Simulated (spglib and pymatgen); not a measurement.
Space group P-1 (No. 2); a = 6.566 Å, b = 6.661 Å, c = 6.691 Å, α = 90.64°, β = 90.29°, γ = 91.06°

```json
[
 {"atom": "Mo", "site": "2i", "symmetry": "1", "x": "0.5626", "y": "0.5807", "z": "0.2274"},
 {"atom": "Mo", "site": "2i", "symmetry": "1", "x": "0.2357", "y": "0.4389", "z": "0.4199"},
 {"atom": "Mo", "site": "2i", "symmetry": "1", "x": "0.5822", "y": "0.2281", "z": "0.4384"},
 {"atom": "Pb", "site": "1a", "symmetry": "-1", "x": "0.0000", "y": "0.0000", "z": "0.0000"},
 {"atom": "S", "site": "2i", "symmetry": "1", "x": "0.3799", "y": "0.2617", "z": "0.1268"},
 {"atom": "S", "site": "2i", "symmetry": "1", "x": "0.2492", "y": "0.7574", "z": "0.2450"},
 {"atom": "S", "site": "2i", "symmetry": "1", "x": "0.2644", "y": "0.1272", "z": "0.6235"},
 {"atom": "S", "site": "2i", "symmetry": "1", "x": "0.1279", "y": "0.6210", "z": "0.7385"}
]
```

### Question
Compute the powder pattern for Cu Kα radiation (λ = 1.54184 Å).

### Answer
Simulated powder pattern, Cu Kα, λ = 1.54184 Å (kinematic, ideal powder, no thermal factors, no anomalous dispersion; the 30 strongest lines at most, above 1 %, up to 2θ = 90°):

| 2θ (°) | d (Å) | I/Imax (%) | hkl |
|---|---|---|---|
| 13.23 | 6.691 | 49 | (001) |
| 13.30 | 6.659 | 49 | (010) |
| 13.49 | 6.565 | 57 | (100) |
| 18.69 | 4.747 | 96 | (0 -1 1) |
| 18.80 | 4.719 | 99 | (1 -1 0) |
| 18.89 | 4.698 | 86 | (-1 0 1) |
| 18.91 | 4.693 | 84 | (011) |
| 18.99 | 4.674 | 100 | (101) |
| 19.16 | 4.632 | 86 | (110) |
| 23.02 | 3.864 | 88 | (1 -1 1) |
| 23.11 | 3.849 | 44 | (-1 1 1) |
| 23.23 | 3.829 | 42 | (1 1 -1) |
| 23.48 | 3.788 | 39 | (111) |
| 30.03 | 2.976 | 78 | (012) |
| 30.27 | 2.953 | 77 | (-2 0 1) |
| 30.32 | 2.947 | 77 | (120) |
| 32.89 | 2.724 | 45 | (-1 2 1)+(-1 1 2) |
| 40.28 | 2.239 | 60 | (1 -2 2) |
| 40.48 | 2.228 | 61 | (2 -2 1) |
| 40.65 | 2.220 | 66 | (2 -1 2)+(030) |
| 40.66 | 2.219 | 79 | (-2 1 2) |
| 41.06 | 2.198 | 83 | (122) |
| 41.09 | 2.197 | 84 | (2 2 -1) |
| 42.60 | 2.122 | 64 | (0 -1 3) |
| 42.75 | 2.115 | 39 | (-1 0 3) |
| 42.76 | 2.115 | 63 | (1 -3 0) |
| 43.58 | 2.077 | 54 | (301) |
| 45.28 | 2.003 | 61 | (1 3 -1) |
| 45.33 | 2.000 | 63 | (113) |
| 45.44 | 1.996 | 67 | (-3 1 1) |

Structure: Materials Project mp-1104554, relaxed with DFT. By spglib and pymatgen, symprec 0.01 Å.
